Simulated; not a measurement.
**Unnamed-code run on the (110) slab of Fe (cut from a parent of space group no. 229; 5 atoms in the cell): self-consistent single point**

Method of the run: PBE (plane waves, PAW; the unnamed code).

Input as run:

Input for the unnamed code:
```yaml
crystal:
  lattice:
    - [2.478036, 0.000000, 0.000000]
    - [-3.304049, 2.336315, 0.000000]
    - [0.000000, 0.000000, 22.093181]
  atoms:
    - { symbol: Fe, position: [1.000000, 0.750000, 0.316840], spin: 4.0 }
    - { symbol: Fe, position: [1.000000, 0.250000, 0.408420], spin: 4.0 }
    - { symbol: Fe, position: [1.000000, 0.750000, 0.500000], spin: 4.0 }
    - { symbol: Fe, position: [1.000000, 0.250000, 0.591580], spin: 4.0 }
    - { symbol: Fe, position: [1.000000, 0.750000, 0.683160], spin: 4.0 }
basis:
  ecutwfc: 420.0
kpoints:
  mp_grid:
    grid: [10, 10, 1]
hamiltonian:
  xc: pbe
  pseudopotentials:
    kind: paw
magnetization:
  spin_polarized: true
scf:
  occupations:
    method: gaussian
    width: 0.1
output:
  forces: true
  eigenvalues: true
  stress: true
```

The program printed (abridged):

```
WARN dft: RAYON_NUM_THREADS=1 ignored (pool sized by the plan → 1); use --threads N
Pseudopotentials: kind: paw
Pseudopotential: Fe, paw, valence charge 16
Crystal: 5 atoms, lattice volume = 127.908 Å³
Basis set: ecut = 420 eV, 2499 PW (Γ), exchange–correlation on 36×60×300 points (8 copies of the dense FFT grid, shifted against one another)
Bands: 60, of which v1, the nominal top of the filled ones, is band 40 counted from 1 (39 counted from 0)
Symmetry: 8 space group operations
Space group: Cmmm (ITA 65), of the structure as read, at distance tolerance 5.0e-5 Å
Magnetic group: BNS 65.481 (UNI 579), of the structure as read, at distance tolerance 5.0e-5 Å
k-points: 31 of 100
Initial density: superposition of atomic densities (neutral atoms: chi_scale 0, normalization atom)
Starting moments: Σ|m| = 20 μB on 5 of 5 sites
Initial wavefunctions: pseudopotential atomic-orbital guess
Eigensolver: davidson
Functional: x = pbe(κ = 0.804, μ = 0.2195149727645171), c = pbe(β = 0.06672455060314922)
SCF iter   1: F=—  HF=-22401.024452 eV  |F-HF|=—  |Δ(HF+E_count)|=         —  Δρ=1.06e-1 (↑1.06e-1 ↓6.61e-2)  dr2=1.45e1  dr2_m=8.10e0  M=13.248 μB ∫|m|=13.440 μB  β_m=0.30  ethr=3.10e-3  ⟨swp⟩=11.9  Hψ=20071  notcnv=0  defer=64
Mixer restart at iter 1: flushing history
all-band conjugate gradients solve this SCF's bands
preconditioner: auto → LDOS
spin=Collinear: LDOS preconditioning applied to the charge; magnetization (m = ρ↑ − ρ↓) channel mixes plain (no charge-response kernel on spin).
SCF iter   2: F=—  HF=-22398.409179 eV  |F-HF|=—  |Δ(HF+E_count)|=    2.62e0  Δρ=5.28e-2 (↑4.40e-2 ↓5.28e-2)  dr2=1.84e0  dr2_m=2.64e0  M=13.526 μB ∫|m|=13.800 μB  β_m=0.40  ethr=3.10e-3  ⟨swp⟩=3.0  Hψ=6891  notcnv=0  defer=486
SCF iter   3: F=—  HF=-22400.120337 eV  |F-HF|=—  |Δ(HF+E_count)|=    1.71e0  Δρ=4.60e-2 (↑4.60e-2 ↓3.33e-2)  dr2=2.69e-1  dr2_m=1.80e0  M=12.449 μB ∫|m|=12.837 μB  β_m=0.51  ethr=2.30e-3  ⟨swp⟩=3.0  Hψ=6296  notcnv=0  defer=456
SCF iter   4: F=—  HF=-22400.533272 eV  |F-HF|=—  |Δ(HF+E_count)|=   4.13e-1  Δρ=1.26e-2 (↑1.26e-2 ↓1.10e-2)  dr2=2.07e-1  dr2_m=1.47e-1  M=12.255 μB ∫|m|=12.753 μB  β_m=0.66  ethr=3.36e-4  ⟨swp⟩=2.3  Hψ=5694  notcnv=0  defer=467
SCF iter   5: F=—  HF=-22400.626700 eV  |F-HF|=—  |Δ(HF+E_count)|=   9.34e-2  Δρ=4.36e-3 (↑4.36e-3 ↓2.17e-3)  dr2=3.36e-2  dr2_m=7.08e-3  M=12.224 μB ∫|m|=12.755 μB  β_m=0.57  ethr=2.59e-4  ⟨swp⟩=2.0  Hψ=5523  notcnv=0  defer=472
SCF iter   6: F=—  HF=-22400.619202 eV  |F-HF|=—  |Δ(HF+E_count)|=   7.50e-3  Δρ=8.10e-4 (↑7.13e-4 ↓8.10e-4)  dr2=1.28e-3  dr2_m=3.85e-4  M=12.232 μB ∫|m|=12.767 μB  β_m=0.64  ethr=4.20e-5  ⟨swp⟩=2.2  Hψ=5971  notcnv=0  defer=459
SCF iter   7: F=—  HF=-22400.621219 eV  |F-HF|=—  |Δ(HF+E_count)|=   2.02e-3  Δρ=7.44e-4 (↑7.44e-4 ↓2.63e-4)  dr2=1.43e-3  dr2_m=1.42e-4  M=12.228 μB ∫|m|=12.767 μB  β_m=0.60  ethr=1.60e-6  ⟨swp⟩=3.0  Hψ=7105  notcnv=0  defer=459
SCF iter   8: F=—  HF=-22400.621171 eV  |F-HF|=—  |Δ(HF+E_count)|=   4.77e-5  Δρ=2.45e-4 (↑2.45e-4 ↓1.37e-4)  dr2=5.21e-5  dr2_m=3.31e-5  M=12.214 μB ∫|m|=12.755 μB  β_m=0.60  ethr=1.60e-6  ⟨swp⟩=2.0  Hψ=5025  notcnv=0  defer=459
SCF iter   9: F=—  HF=-22400.621176 eV  |F-HF|=—  |Δ(HF+E_count)|=   5.11e-6  Δρ=4.13e-5 (↑4.13e-5 ↓4.13e-5)  dr2=9.64e-6  dr2_m=1.13e-6  M=12.213 μB ∫|m|=12.753 μB  β_m=0.80  ethr=6.51e-8  ⟨swp⟩=2.6  Hψ=5539  notcnv=0  defer=459
SCF iter  10: F=—  HF=-22400.621181 eV  |F-HF|=—  |Δ(HF+E_count)|=   4.37e-6  Δρ=2.09e-5 (↑1.54e-5 ↓2.09e-5)  dr2=1.89e-6  dr2_m=1.92e-7  M=12.214 μB ∫|m|=12.753 μB  β_m=0.73  ethr=1.21e-8  ⟨swp⟩=2.1  Hψ=4867  notcnv=0  defer=459
SCF iter  11: F=—  HF=-22400.621181 eV  |F-HF|=—  |Δ(HF+E_count)|=   3.36e-8  Δρ=8.87e-6 (↑8.87e-6 ↓5.98e-6)  dr2=3.81e-7  dr2_m=2.90e-8  M=12.213 μB ∫|m|=12.752 μB  β_m=0.69  ethr=2.37e-9  ⟨swp⟩=2.2  Hψ=4939  notcnv=0  defer=459
SCF iter  12: F=—  HF=-22400.621181 eV  |F-HF|=—  |Δ(HF+E_count)|=   4.55e-8  Δρ=7.71e-6 (↑7.71e-6 ↓2.79e-6)  dr2=5.88e-8  dr2_m=2.25e-8  M=12.213 μB ∫|m|=12.752 μB  β_m=0.72  ethr=4.76e-10  ⟨swp⟩=2.0  Hψ=4849  notcnv=0  defer=459
SCF iter  13: F=-22400.621181 eV  HF=-22400.621181 eV  |F-HF|=2.84e-8  |Δ(HF+E_count)|=   1.49e-8  Δρ=3.90e-6 (↑3.90e-6 ↓2.23e-6)  dr2=2.96e-8  dr2_m=2.41e-9  M=12.213 μB ∫|m|=12.752 μB  ethr=7.35e-11  ⟨swp⟩=13.0  Hψ=22175  notcnv=0
SCF 1 converged in 13 iterations: F = -22400.621181 eV  dr2 = 2.96e-8
SCF converged after 13 iterations
Magnetization: 12.2132 μB (46.1066 up, 33.8934 down)
Absolute magnetization: 12.7525 μB (∫|ρ↑−ρ↓|, with the PAW one-centre terms)
Spin contamination: 0.2249 ħ² per cell (⟨S²⟩ above its minimum at these occupations)
Per-site moments (μB) at R_I (Å): [(2.6430533629624575, 1.0221849541146475), (2.3600660544872847, 1.0221849541146475), (2.270265479116978, 1.0221849541146482), (2.3600660544872873, 1.0221849541146475), (2.6430533629624597, 1.0221849541146475)]
Free energy (F): -22400.621181 eV
Harris-Foulkes:  -22400.621181 eV  (|F-HF|=2.84e-8)
Internal energy: -22400.595137 eV  (E = F + TS)
E sigma→0 (E₀):  -22400.608159 eV
Entropy (-TS):   -0.026044 eV (-5.209 meV/atom)
Fermi energy:    5.766374 eV
--- Per-component energies (eV) ---
  E_band       = -2070.685317
  E_kinetic    = 1744.700509
  E_local      = -121473.866064  (includes V_loc(G=0)·N_el)
  E_nonlocal   = 1102.859660
  E_hartree    = 59406.474601
  E_xc         = -584.346426
  E_vxc        = -752.042723  (∫ρ·V_xc dr)
  E_paw        = -6838.113791  (= ΣΔE_a)
  E_vpaw       = -1505.254654  (= ΣTr[D̂ρ^β])
  E_aug_tail   = 0.003823  (compensation charges beyond the density's cutoff)
  E_ewald      = 44241.692550
  E_smearing   = -0.026044  (= −TS)
  E_closure    = 0.000000  (closes the sum)
  Σ components = -22400.621181   (vs F -22400.621181, Δ=0.00e0)
--- Forces (eV/Å), atoms counted from 1 ---
  atom   1  Fe     0.00000000     0.00000000     0.18860135
  atom   2  Fe    -0.00000000     0.00000000    -0.03752020
  atom   3  Fe     0.00000000     0.00000000     0.00000000
  atom   4  Fe     0.00000000     0.00000000     0.03752020
  atom   5  Fe    -0.00000000     0.00000000    -0.18860135
  max |Σ_I F_I| component: 3.53e-28 eV/Å
--- Stress (GPa, compression-positive) ---
       -3.413673      -0.318657       0.000000
       -0.318657      -3.638998      -0.000000
        0.000000      -0.000000      -1.720496
  P = ⅓ Tr σ = -2.9244 GPa (-29.244 kbar)
  The stress holds the Pulay correction. Without it, at fixed plane waves, as pw.x and ABINIT print it: P = -2.9660 GPa
--- Band table (eV; the first three rows and the last of 62) ---
  k-point 0 ↑: bands = ["-82.4056", "-82.4056", "-82.2579", "-82.2457", "-82.1966", "-48.6091", "-48.6049", "-48.3827", "-48.2782", "-48.2773", "-48.2614", "-48.2021", "-48.2021", "-48.1807", "-48.1505", "-48.1316", "-48.1121", "-48.1121", [...]
  k-point 1 ↑: bands = ["-82.4021", "-82.4020", "-82.2538", "-82.2425", "-82.1943", "-48.6038", "-48.6008", "-48.3823", "-48.3015", "-48.2870", "-48.2583", "-48.2154", "-48.2154", "-48.1881", "-48.1746", "-48.1272", "-48.1255", "-48.1218", [...]
  k-point 2 ↑: bands = ["-82.3929", "-82.3929", "-82.2429", "-82.2343", "-82.1883", "-48.5910", "-48.5905", "-48.3907", "-48.3583", "-48.3233", "-48.2783", "-48.2436", "-48.2342", "-48.2259", "-48.2179", "-48.1614", "-48.1473", "-48.1284", [...]
  k-point 30 ↓: bands = ["-79.4656", "-79.3949", "-79.3895", "-79.2795", "-79.2795", "-45.8142", "-45.7466", "-45.7236", "-45.6911", "-45.6415", "-45.6404", "-45.6380", "-45.6005", "-45.5687", "-45.5294", "-45.4576", "-45.4548", "-45.4534", [...]
```

The run converged in 13 iterations.

The starting cell has typed, rounded lattice constants, without a prior relaxation at this level. The slab is cut from that crystal, and its faces are unrelaxed. Its lattice was rescaled by up to half a per cent. The magnetic order is the one reached from the typed start; others were not searched systematically.

These are the values that this program gave, and no reference: magnetic slabs can end in a higher state.

Cost on one core of a shared machine: roughly 50 s.
